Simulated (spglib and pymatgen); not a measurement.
Simulated powder pattern, Cu Kα1, λ = 1.54056 Å (kinematic, ideal powder, no thermal factors, no anomalous dispersion; the 14 strongest lines at most, above 1 %, up to 2θ = 90°):

| 2θ (°) | I/Imax (%) |
|---|---|
| 10.91 | 30 |
| 20.91 | 24 |
| 29.92 | 53 |
| 30.38 | 100 |
| 31.10 | 75 |
| 33.09 | 56 |
| 33.43 | 77 |
| 35.14 | 68 |
| 40.01 | 63 |
| 40.30 | 43 |
| 44.42 | 49 |
| 48.30 | 24 |
| 57.86 | 31 |
| 61.51 | 25 |

Task: Which structure gives this pattern?
A) NdSi2Ru, P2₁/m (No. 11), a = 4.4810 Å, b = 4.0757 Å, c = 8.2903 Å, α = γ = 90.00°, β = 102.14°
B) Tb(SiRu)2, I4/mmm (No. 139), a = b = 4.1682 Å, c = 9.5504 Å, α = β = γ = 90.00°
C) Lu(SiRu)2, I4/mmm (No. 139), a = b = 4.1443 Å, c = 9.3782 Å, α = β = γ = 90.00°
D) NdSi3Ru, I4mm (No. 107), a = b = 4.2170 Å, c = 9.9232 Å, α = β = γ = 90.00°

Result: A, NdSi2Ru, P2₁/m (No. 11), a = 4.4810 Å, b = 4.0757 Å, c = 8.2903 Å, α = γ = 90.00°, β = 102.14°

Other candidates: Tb(SiRu)2, DFT-relaxed, Materials Project mp-3678; Lu(SiRu)2, DFT-relaxed, Materials Project mp-10453; NdSi3Ru, DFT-relaxed, Materials Project mp-1069041.

The structure is the DFT-relaxed one (GGA, GGA+U or r2SCAN) of Materials Project entry mp-28665. Worked out with spglib and pymatgen to 0.01 Å.
